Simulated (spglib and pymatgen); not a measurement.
```cif
data_O36Rh6Sr18Tb6
_chemical_formula_sum 'Sr18 Tb6 Rh6 O36'
_space_group_name_H-M_alt 'R-3c :H'
_space_group_IT_number 167
_space_group_name_Hall '-R 3 2"c'
_cell_length_a 9.79611
_cell_length_b 9.79611
_cell_length_c 11.36268
_cell_angle_alpha 90.000
_cell_angle_beta 90.000
_cell_angle_gamma 120.000
loop_
_atom_site_label
_atom_site_type_symbol
_atom_site_symmetry_multiplicity
_atom_site_Wyckoff_symbol
_atom_site_fract_x
_atom_site_fract_y
_atom_site_fract_z
_atom_site_occupancy
Sr1 Sr 18 e 0.36928 0.36928 0.25000 1
Tb1 Tb 6 a 0.00000 0.00000 0.25000 1
Rh1 Rh 6 b 0.00000 0.00000 0.00000 1
O1 O 36 f 0.17931 0.15684 0.11175 1
```

Question: Compute the powder pattern for Ag Kα radiation (λ = 0.560885 Å).

Answer: Simulated powder pattern, Ag Kα, λ = 0.560885 Å (kinematic, ideal powder, no thermal factors, no anomalous dispersion; the 30 strongest lines at most, above 1 %, up to 2θ = 30°):

```
2θ (°)  d (Å)  I/Imax (%)                    hkl
------  -----  ----------  ---------------------
6.56    4.898          42             (1 1 -2 0)
9.47    3.399         9.4             (2 0 -2 2)
10.74   2.996          41             (1 1 -2 3)
11.38   2.828         100             (3 0 -3 0)
11.95   2.694          12             (1 0 -1 4)
13.65   2.360          35             (0 2 -2 4)
13.98   2.304          12             (1 3 -4 1)
15.16   2.126          42             (2 1 -3 4)
15.68   2.057          27             (2 2 -4 3)
17.03   1.894         7.2                 (0006)
17.43   1.851          10             (4 1 -5 0)
17.52   1.841         9.5             (2 3 -5 2)
17.81   1.812          13             (1 3 -4 4)
19.41   1.663         8.0  (1 4 -5 3)+(4 1 -5 3)
19.78   1.633          18             (3 3 -6 0)
19.87   1.626         5.6             (5 0 -5 2)
20.12   1.606          33             (3 2 -5 4)
20.53   1.574          14  (3 0 -3 6)+(0 3 -3 6)
22.20   1.457          13             (0 5 -5 4)
22.88   1.414          14             (6 0 -6 0)
23.10   1.401         5.0             (0 1 -1 8)
23.83   1.358         7.4             (5 2 -7 0)
24.04   1.347         6.6             (2 0 -2 8)
24.11   1.343         6.3             (5 1 -6 4)
24.94   1.299         6.8             (1 2 -3 8)
27.37   1.185         6.6             (5 3 -8 2)
28.30   1.147         9.5             (2 3 -5 8)
29.14   1.115          17  (3 5 -8 4)+(7 0 -7 4)
29.84   1.089         6.9             (5 0 -5 8)
29.90   1.087         7.6             (6 2 -8 4)
```

Structure: Materials Project mp-18705, relaxed with DFT. By spglib and pymatgen, symprec 0.01 Å.
